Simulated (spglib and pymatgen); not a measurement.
Space group Pm-3m (No. 221); a = 4.101 Å, b = 4.101 Å, c = 4.101 Å, α = 90.00°, β = 90.00°, γ = 90.00°

```tsv
atom	site	symmetry	x	y	z
Gd	1a	m-3m	0.0000	0.0000	0.0000
B	6f	4m.m	0.1989	0.5000	0.5000
```

Q: How many optical modes are there at Γ, of which symmetry, and which show in IR and Raman spectra?

A: Point group m-3m, 7 atoms in the primitive cell, 21 modes. Γ = A1g + Eg + T1g + T2g + 3T1u + T2u. Acoustic: T1u. IR active: 2T1u. Raman active: A1g + Eg + T2g. Silent: T1g + T2u. (Labels as in phonopy's character tables, standard setting.)

The structure is the DFT-relaxed one (GGA, GGA+U or r2SCAN) of Materials Project entry mp-22266. (spglib and pymatgen; tolerance 0.01 Å.)
